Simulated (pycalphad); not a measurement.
Source of the numbers: pycalphad with the COST 507 light-alloy database (1999); pressure 1 atm. These are 1990s assessments: newer ones move some temperatures and phases. Amounts are mole fractions of atoms.

Problem. Give the equilibrium state of Cu-1.181Cr (wt.%) at 617 °C.

Solution. fcc, fraction 0.986, with 0.01 Cr wt.%; bcc, fraction 0.014, with >99.99 Cr wt.%.
